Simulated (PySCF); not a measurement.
Gas-phase reaction: 3 CH₃SiH + Si₂H₅ + 2 CH₄ = 5 CH₃SiH₂

Method: PySCF energies plus ideal-gas RRHO corrections (1 bar). † marks an energy on the PBE0/def2-TZVP geometry and frequencies; other levels use their own. 6-31G* has spherical d functions here. Open shells (unrestricted): Si₂H₅ (multiplicity 2), CH₃SiH₂ (multiplicity 2); the rest are closed-shell singlets. CH₃SiH, Si₂H₅, CH₃SiH₂: computed as isolated molecules; such fragments, hydroxides, amides, oligomers or adducts are transient or little studied in the gas.

| level | ΔH°(298 K), kJ |
|---|---|
| HF/6-31G* | ? |
| HF/def2-TZVP† | -136 |
| M06-2X/def2-TZVP† | ? |
| PBE/def2-SVP | ? |
| PBE/def2-TZVP† | -31 |
| PBE0/def2-QZVP† | -55 |
| r2SCAN/def2-TZVP† | -98 |

Problem. Some entries are withheld; supply them.

Solution. 
- HF/6-31G*, ΔH°(298 K), kJ: -103
- M06-2X/def2-TZVP†, ΔH°(298 K), kJ: -20
- PBE/def2-SVP, ΔH°(298 K), kJ: -35
